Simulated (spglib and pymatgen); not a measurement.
An unreduced description of a crystal follows.

```cif
data_F2O4W2
_chemical_formula_sum 'F2 O4 W2'
_space_group_name_H-M_alt 'P 1'
_space_group_IT_number 1
_cell_length_a 7.78626
_cell_length_b 9.95798
_cell_length_c 9.63901
_cell_angle_alpha 146.243
_cell_angle_beta 36.172
_cell_angle_gamma 112.940
loop_
_space_group_symop_operation_xyz
  'x, y, z'
loop_
_atom_site_label
_atom_site_type_symbol
_atom_site_fract_x
_atom_site_fract_y
_atom_site_fract_z
_atom_site_occupancy
F1 F 0.93930 0.37542 0.81013 1
F2 F 0.51470 0.33772 0.73473 1
O1 O 0.51721 0.32319 0.21975 1
O2 O 0.49227 0.86221 0.26963 1
O3 O 0.93679 0.38995 0.32511 1
O4 O 0.96173 0.85093 0.27523 1
W1 W 0.72700 0.85657 0.27243 1
W2 W 0.22700 0.85657 0.27243 1
```

### Question
Determine the space group and list the independent atoms.

### Answer
Monoclinic, point group 2/m, Pearson symbol mS16; the primitive cell holds 8 atoms. Sites, in one of the equivalent choices of origin:

Space group C2/c (No. 15); a = 9.9580 Å, b = 5.5048 Å, c = 5.5067 Å, α = 90.00°, β = 123.44°, γ = 90.00°

```tsv
atom	site	symmetry	x	y	z
W	4c	-1	0.2500	0.2500	0.0000
O	8f	1	0.2430	0.0139	0.2375
F	4e	2	0.0000	0.7311	0.2500
```

The structure is the DFT-relaxed one (GGA, GGA+U or r2SCAN) of Materials Project entry mp-765195. Worked out with spglib and pymatgen to 0.01 Å.
